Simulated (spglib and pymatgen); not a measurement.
```cif
data_La4P20
_chemical_formula_sum 'La4 P20'
_space_group_name_H-M_alt 'P 1'
_space_group_IT_number 1
_cell_length_a 5.56079
_cell_length_b 9.68929
_cell_length_c 10.05971
_cell_angle_alpha 90.000
_cell_angle_beta 103.949
_cell_angle_gamma 90.000
loop_
_space_group_symop_operation_xyz
  'x, y, z'
loop_
_atom_site_label
_atom_site_type_symbol
_atom_site_fract_x
_atom_site_fract_y
_atom_site_fract_z
_atom_site_occupancy
La1 La 0.35390 0.75000 0.50520 1
La2 La 0.64610 0.25000 0.49480 1
La3 La 0.37650 0.75000 0.02290 1
La4 La 0.62350 0.25000 0.97710 1
P1 P 0.96800 0.59250 0.80860 1
P2 P 0.03200 0.40750 0.19140 1
P3 P 0.03200 0.09250 0.19140 1
P4 P 0.96800 0.90750 0.80860 1
P5 P 0.41200 0.03340 0.65670 1
P6 P 0.58800 0.96660 0.34330 1
P7 P 0.58800 0.53340 0.34330 1
P8 P 0.41200 0.46660 0.65670 1
P9 P 0.05460 0.41490 0.69130 1
P10 P 0.94540 0.58510 0.30870 1
P11 P 0.94540 0.91490 0.30870 1
P12 P 0.05460 0.08510 0.69130 1
P13 P 0.37550 0.46050 0.14150 1
P14 P 0.62450 0.53950 0.85850 1
P15 P 0.62450 0.96050 0.85850 1
P16 P 0.37550 0.03950 0.14150 1
P17 P 0.93360 0.75000 0.15600 1
P18 P 0.06640 0.25000 0.84400 1
P19 P 0.91230 0.75000 0.64580 1
P20 P 0.08770 0.25000 0.35420 1
```

Question: Reduce this cell to its standard setting and name the space group.

Answer: Monoclinic, point group 2/m, Pearson symbol mP24; the primitive cell holds 24 atoms. Sites, in one of the equivalent choices of origin:

Space group P2₁/m (No. 11); a = 5.561 Å, b = 9.689 Å, c = 10.060 Å, α = 90.00°, β = 103.95°, γ = 90.00°

```json
[
 {"atom": "La", "site": "2e", "symmetry": "m", "x": "0.6461", "y": "0.2500", "z": "0.4948"},
 {"atom": "La", "site": "2e", "symmetry": "m", "x": "0.3765", "y": "0.7500", "z": "0.0229"},
 {"atom": "P", "site": "4f", "symmetry": "1", "x": "0.0320", "y": "0.0925", "z": "0.1914"},
 {"atom": "P", "site": "4f", "symmetry": "1", "x": "0.4120", "y": "0.0334", "z": "0.6567"},
 {"atom": "P", "site": "4f", "symmetry": "1", "x": "0.0546", "y": "0.0851", "z": "0.6913"},
 {"atom": "P", "site": "4f", "symmetry": "1", "x": "0.3755", "y": "0.0395", "z": "0.1415"},
 {"atom": "P", "site": "2e", "symmetry": "m", "x": "0.0664", "y": "0.2500", "z": "0.8440"},
 {"atom": "P", "site": "2e", "symmetry": "m", "x": "0.0877", "y": "0.2500", "z": "0.3542"}
]
```

The structure is the DFT-relaxed one (GGA, GGA+U or r2SCAN) of Materials Project entry mp-1864. Worked out with spglib and pymatgen to 0.01 Å.
